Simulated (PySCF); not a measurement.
Gas-phase reaction: 2 SiH₄ + 2 C₂H₆ + H₃SiCCH ⇌ 3 (CH₃)₂SiH₂

Method: PySCF energies plus ideal-gas RRHO corrections (1 bar). † marks an energy on the PBE0/def2-TZVP geometry and frequencies. CCSD(T) freezes the core. All species are closed-shell singlets. CCSD(T) isn't extrapolated to the basis-set limit.

BLYP/def2-TZVP† gives ΔH°(298 K) = -320 kJ.

### Question
What do CCSD(T)/def2-TZVPP†, CCSD(T)/def2-SVP†, ωB97X-V/def2-TZVP† give?

### Answer
CCSD(T)/def2-TZVPP†: -380 kJ; CCSD(T)/def2-SVP†: -334 kJ; ωB97X-V/def2-TZVP†: -409 kJ. For scale, ΔH°(298 K) is -320 kJ at this level, -406 kJ at ωB97M-V/def2-TZVP†, and runs from -474 to -118 kJ over the 20 levels computed.
